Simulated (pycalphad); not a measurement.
Source of the numbers: pycalphad with the COST 507 light-alloy database (1999); pressure 1 atm. These are 1990s assessments: newer ones move some temperatures and phases. Phase fractions are per mole of atoms.

Q: Give the equilibrium state of W-53.04Al (wt.%) at 977 °C.

A: AL4W, fraction 0.562, with 37.0 Al wt.%; liquid, fraction 0.438, with 96.2 Al wt.%.

Q: Give the equilibrium state of W-53.04Al (wt.%) at 677 °C.

A: 
```
T = 950.00 K, P = 101325 Pa, N = 1 mol of atoms
G = -45176 J/mol, H = 11581 J/mol, S = 59.74 J/(mol K)  (SER reference)
chemical potentials (J/mol): W -90693, Al -39261
phase             fraction       x(W)      x(Al)
AL12W               0.5757     0.0769     0.9231
AL5W                0.4243     0.1667     0.8333
```

Database names, with the compositions (at.%) that they take in these runs: AL4W: Al 80 W 20; AL5W: Al 83 W 17; AL12W: Al 92 W 8.
